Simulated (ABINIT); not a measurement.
ABINIT 10.0.3, DFT, PBE, plane waves, JTH v2.0 PBE PAW: RbSbO3 (from the phase in space group 221, mp-975206) (O3RbSb), 5 atoms. Basis and mesh were picked for this test and aren't claimed converged.

```json
{
  "cell": "4.09, 4.09, 4.09 Å; 90, 90, 90°",
  "task": "scf",
  "ecut": "17.5 Ha",
  "pawecutdg": "35 Ha",
  "nband": "24",
  "k mesh (ngkpt)": "4×4×4",
  "shiftk": "0×0×0",
  "nstep": "100",
  "tolvrs": "1e-09",
  "occopt": "7",
  "tsmear": "0.002 Ha",
  "prtwf": "0",
  "prtden": "0",
  "paral_kgb": "1",
  "ranks over k-points and spins (np_spkpt)": "2",
  "ranks over bands (npband)": "1",
  "ranks over FFT planes (npfft)": "1",
  "bands a rank in one block (bandpp)": "24",
  "wfoptalg": "114",
  "nline": "4 (default)",
  "kptopt": "1 (default)",
  "k-points after symmetry": "10",
  "bands": "24",
  "symmetry_operations": "48"
}
```

Settings of this run: diemac = 12, npulayit = 7, diemix = 0.2, iprcel = 0, iscf = 17, dielng = 1.07748; 2 ranks.

```
iteration  deltaE (Ha)     residm      nres2
---------  -----------  ---------  ---------
1           -1.556E+02  5.321E-04  4.764E+01
2            1.222E-01  3.647E-06  1.511E+01
3            5.639E-02  1.052E-06  3.074E+00
4            8.888E-03  2.262E-06  6.711E-02
5            1.046E-04  8.218E-08  1.813E-02
6           -5.272E-06  4.232E-09  4.091E-04
7            1.859E-06  4.402E-07  2.715E-04
8           -2.599E-07  3.853E-10  2.583E-05
9           -3.041E-07  1.058E-07  1.025E-05
10          -2.090E-07  2.044E-10  6.839E-06
11          -1.273E-07  3.020E-09  3.837E-06
12          -8.072E-08  2.025E-10  2.347E-06
13          -5.541E-08  2.360E-09  1.506E-06
14          -4.059E-08  1.428E-10  9.542E-07
15          -2.363E-08  8.429E-09  6.132E-07
16          -1.487E-08  7.972E-11  3.947E-07
17          -1.037E-08  1.375E-08  2.499E-07
18          -6.179E-09  1.652E-10  1.602E-07
19          -3.921E-09  4.325E-09  1.026E-07
20          -2.461E-09  7.534E-11  6.577E-08
21          -1.554E-09  6.876E-09  4.208E-08
22          -9.661E-10  1.294E-10  2.682E-08
23          -6.057E-10  1.790E-10  1.715E-08
24          -3.782E-10  6.223E-10  1.098E-08
25          -2.397E-10  1.799E-11  7.041E-09
26          -1.512E-10  1.608E-10  4.526E-09
27          -1.044E-10  2.512E-11  2.891E-09
28          -5.767E-11  3.625E-10  1.844E-09
29          -3.746E-11  1.767E-11  1.183E-09
30          -2.345E-11  1.268E-10  7.578E-10
```

It converged after 30 SCF iterations.

Task: The cycle is slow. Which setting should be changed?

Result: This is not unique; one that fits is diemix = 0.7 (default) (10 SCF iterations), all else kept. The other changes of this size gave: diemix = 0.4 (14). The first change moves the result by: energy under 0.001 meV/atom, pressure under 0.001 GPa. Counts are of single runs.
